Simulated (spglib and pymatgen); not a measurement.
```yaml
crystal:
  lattice:
    - [2.52839, -4.39371, 0.00000]
    - [2.52839, 4.39371, 0.00000]
    - [-1.68409, 0.00000, 4.83344]
  atoms:
    - { symbol: Li, position: [0.99980, 0.00020, 0.50000] }
    - { symbol: Li, position: [0.50420, 0.49580, 0.00000] }
    - { symbol: Li, position: [0.34270, 0.65730, 0.50000] }
    - { symbol: Li, position: [0.66580, 0.33420, 0.50000] }
    - { symbol: Ti, position: [0.16820, 0.83180, 0.00000] }
    - { symbol: Cr, position: [0.83620, 0.16380, 0.00000] }
    - { symbol: O, position: [0.22310, 0.21610, 0.23240] }
    - { symbol: O, position: [0.78390, 0.77690, 0.76760] }
    - { symbol: O, position: [0.58300, 0.92920, 0.22390] }
    - { symbol: O, position: [0.07080, 0.41700, 0.77610] }
    - { symbol: O, position: [0.42430, 0.06110, 0.77200] }
    - { symbol: O, position: [0.93890, 0.57570, 0.22800] }
```

Q: Convert this structure to an XYZ file.

A: 
```xyz
12
Lattice="2.5284 -4.3937 0.0000 2.5284 4.3937 0.0000 -1.6841 0.0000 4.8334" Properties=species:S:1:pos:R:3 pbc="T T T"
Li     1.6863    -4.3920     2.4167
Li     2.5284    -0.0369     0.0000
Li     1.6863     1.3823     2.4167
Li     1.6863    -1.4570     2.4167
Ti     2.5284     2.9157     0.0000
Cr     2.5284    -2.9543     0.0000
O      0.7191    -0.0308     1.1233
O      2.6536    -0.0308     3.7102
O      3.4464     1.5211     1.0822
O     -0.0737     1.5211     3.7512
O     -0.0728    -1.5958     3.7314
O      3.4455    -1.5958     1.1020
```

Coordinates from mp-754105 of the Materials Project (computed, not measured). Worked out with spglib and pymatgen to 0.01 Å.
